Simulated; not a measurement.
DFT, PBE, plane waves, the program's default PAW files: Al2HgS4, atoms displaced (from the phase in space group 82, mp-7906) (Al2S4Hg), 7 atoms. Basis and mesh were picked for this test and aren't claimed converged.

```yaml
cell: 6.46, 6.46, 6.46 Å; 128.9, 128.9, 75.2°
distance_to_the_nearest_atom: 2.21 to 2.51 Å
task: single point
k mesh: 4×4×4
hamiltonian.xc: pbe
kind_of_files: paw
scf.occupations.method: fermi_dirac
scf.occupations.width: 0.05 eV
output.forces: true
binding of workers (--pin): off
k-point pools (--kpoint-pools): 1
memory maximum (--max-ram): 8GiB
accuracy: medium (default)
basis.precision: auto (default)
basis.xc_grid: 2 (default)
scf.mixing.algorithm: auto (default)
scf.mixing.preconditioner: auto (default)
scf.convergence.dr2_threshold: 1.59273e-07 (default)
scf.lower_state_search: light (default)
k-points after symmetry: 36
bands_at_the_start: 32
electrons: 50
plane waves at Γ: 3097
cutoff (eV): 420
FFT grid: 45×45×45
symmetry_operations: 1
```

One run each.

All on 4 threads. Base settings, kept where nothing else is said: scf.eigensolver.kind = auto (default), scf.eigensolver.mixed_precision = false (default), scf.eigensolver.cushion = auto (default), scf.eigensolver.full_accuracy = false (default), scf.algorithm = auto (default) (scf.eigensolver.max_subspace_factor, scf.eigensolver.real_solve not set). The settings tried:
- scf.algorithm = direct_min
- scf.eigensolver.kind = davidson, scf.eigensolver.mixed_precision = true
- scf.eigensolver.full_accuracy = true
- scf.eigensolver.kind = davidson
- scf.eigensolver.real_solve = false
- scf.eigensolver.kind = davidson, scf.eigensolver.cushion = true
- scf.algorithm = density_mixing
- scf.eigensolver.mixed_precision = true
- scf.eigensolver.kind = davidson, scf.eigensolver.max_subspace_factor = 2
- scf.eigensolver.kind = davidson, scf.eigensolver.max_subspace_factor = 6
- the base settings

Question: Which settings need the fewest applications of H to a band, which the most, and do any fail to converge?

Answer: Fewest applications of H to a band, with those close behind: scf.eigensolver.real_solve = false (17205); the base settings (17270); scf.algorithm = density_mixing (17270). Most among those that reach the base run's result: scf.algorithm = direct_min (45619). All converged.

```json
[
 {"setting": "scf.eigensolver.real_solve = false", "applications of H to a band": "17205", "SCF iterations (all cycles of the run, searches included)": "6", "end": "converged"},
 {"setting": "the base settings", "applications of H to a band": "17270", "SCF iterations (all cycles of the run, searches included)": "6", "end": "converged"},
 {"setting": "scf.algorithm = density_mixing", "applications of H to a band": "17270", "SCF iterations (all cycles of the run, searches included)": "6", "end": "converged"},
 {"setting": "scf.eigensolver.kind = davidson, scf.eigensolver.max_subspace_factor = 6", "applications of H to a band": "24082", "SCF iterations (all cycles of the run, searches included)": "6", "end": "converged"},
 {"setting": "scf.eigensolver.kind = davidson", "applications of H to a band": "25267", "SCF iterations (all cycles of the run, searches included)": "6", "end": "converged"},
 {"setting": "scf.eigensolver.kind = davidson, scf.eigensolver.mixed_precision = true", "applications of H to a band": "25306", "SCF iterations (all cycles of the run, searches included)": "6", "end": "converged"},
 {"setting": "scf.eigensolver.mixed_precision = true", "applications of H to a band": "25306", "SCF iterations (all cycles of the run, searches included)": "6", "end": "converged"},
 {"setting": "scf.eigensolver.kind = davidson, scf.eigensolver.cushion = true", "applications of H to a band": "26848", "SCF iterations (all cycles of the run, searches included)": "6", "end": "converged"},
 {"setting": "scf.eigensolver.kind = davidson, scf.eigensolver.max_subspace_factor = 2", "applications of H to a band": "28799", "SCF iterations (all cycles of the run, searches included)": "6", "end": "converged"},
 {"setting": "scf.eigensolver.full_accuracy = true", "applications of H to a band": "33796", "SCF iterations (all cycles of the run, searches included)": "6", "end": "converged"},
 {"setting": "scf.algorithm = direct_min", "applications of H to a band": "45619", "SCF iterations (all cycles of the run, searches included)": "5", "end": "converged"}
]
```

An iteration's cost differs between solvers, so these counts don't give the time.

Keys are those of the program.
